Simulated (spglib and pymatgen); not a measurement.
This cell was written in a non-standard basis with a shifted origin.

```
CELL_PARAMETERS angstrom
     -3.10822    -2.84946     1.15703
     -3.72835     2.35436     4.04458
     -1.78267    -7.87952    -7.66976
ATOMIC_POSITIONS crystal
  Er 0.70288 0.44742 0.50601
  Er 0.95288 0.44742 0.75601
  Li 0.45288 0.44742 0.25601
  Li 0.20288 0.44742 0.00601
  O  0.17478 0.44742 0.53411
  O  0.48098 0.44742 0.72791
  O  0.73098 0.44742 0.97791
  O  0.92478 0.44742 0.28411
```

Task: Find the space group, the conventional cell and the occupied Wyckoff positions.

Result: Tetragonal, point group 4/mmm, Pearson symbol tI16; the primitive cell holds 8 atoms. Sites, in one of the equivalent choices of origin:

Space group I4₁/amd, origin choice 1 (No. 141); a = b = 4.373 Å, c = 10.246 Å, α = β = γ = 90.00°

| atom | site | symmetry | x | y | z |
|---|---|---|---|---|---|
| Li | 4a | -4m2 | 0.0000 | 0.0000 | 0.0000 |
| Er | 4b | -4m2 | 0.0000 | 0.0000 | 0.5000 |
| O | 8e | 2mm. | 0.0000 | 0.0000 | 0.2781 |

The structure is the DFT-relaxed one (GGA, GGA+U or r2SCAN) of Materials Project entry mp-10971. By spglib and pymatgen, symprec 0.01 Å.
